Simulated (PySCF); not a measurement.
Gas-phase reaction: 4 AlO + 5 H2O = 3 Al(OH)3 + AlH

Method: PySCF energies (xtb for GFN2) plus ideal-gas RRHO corrections (1 bar). † marks an energy on the PBE0/def2-TZVP geometry and frequencies; other levels use their own. 6-31G* has spherical d functions here. Open shells (unrestricted): AlO (multiplicity 2); the rest are closed-shell singlets. GFN2 has no spin-polarisation term. B3LYP is the form with VWN-RPA correlation. Al(OH)3: computed as isolated molecules; such fragments, hydroxides, amides, oligomers or adducts are transient or little studied in the gas.

```json
[
 {"level": "B3LYP/6-31G*", "ΔH°(298 K), kJ": "-1715"},
 {"level": "B3LYP/def2-TZVP†", "ΔH°(298 K), kJ": "(withheld)"},
 {"level": "BLYP/def2-TZVP†", "ΔH°(298 K), kJ": "(withheld)"},
 {"level": "GFN2-xTB", "ΔH°(298 K), kJ": "-1770"},
 {"level": "PBE/def2-SVP", "ΔH°(298 K), kJ": "(withheld)"},
 {"level": "PBE0/def2-SVP†", "ΔH°(298 K), kJ": "(withheld)"},
 {"level": "PBE0/def2-TZVP", "ΔH°(298 K), kJ": "-1768"},
 {"level": "r2SCAN/def2-TZVP†", "ΔH°(298 K), kJ": "-1763"}
]
```

Task: Complete the blanks.

Result: 
- B3LYP/def2-TZVP†, ΔH°(298 K), kJ: -1723
- BLYP/def2-TZVP†, ΔH°(298 K), kJ: -1579
- PBE/def2-SVP, ΔH°(298 K), kJ: -1683
- PBE0/def2-SVP†, ΔH°(298 K), kJ: -1820
